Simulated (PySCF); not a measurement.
Gas-phase reaction: Mo₂O₆ + 4 HO₂ ⇌ 2 MoO₂(OH)₂ + 6 O

Computed with PySCF and rigid-rotor harmonic-oscillator thermochemistry at 1 bar. † marks an energy on the PBE0/def2-TZVP geometry and frequencies; other levels use their own. MP2 freezes the core. Open shells (unrestricted): HO₂ (multiplicity 2), O (multiplicity 3); the rest are closed-shell singlets. Spin-orbit splitting is ignored; it lowers the true energy and changes the entropy of O. B3LYP is the form with VWN-RPA correlation. Mo: scalar-relativistic def2 core potential, no spin-orbit coupling. MP2 isn't extrapolated to the basis-set limit.

```tsv
level	ΔH°(298 K), kJ
B3LYP/def2-TZVP†	888
BLYP/def2-TZVP†	?
MP2/def2-TZVPP†	834
PBE0/def2-QZVP†	906
PBE0/def2-TZVP	900
r2SCAN/def2-TZVP†	?
LDA/def2-TZVP†	?
ωB97M-V/def2-TZVP†	?
ωB97X-V/def2-TZVP†	924
```

Problem. Complete the blanks.

Solution. 
- BLYP/def2-TZVP†, ΔH°(298 K), kJ: 1049
- r2SCAN/def2-TZVP†, ΔH°(298 K), kJ: 948
- LDA/def2-TZVP†, ΔH°(298 K), kJ: 1547
- ωB97M-V/def2-TZVP†, ΔH°(298 K), kJ: 891
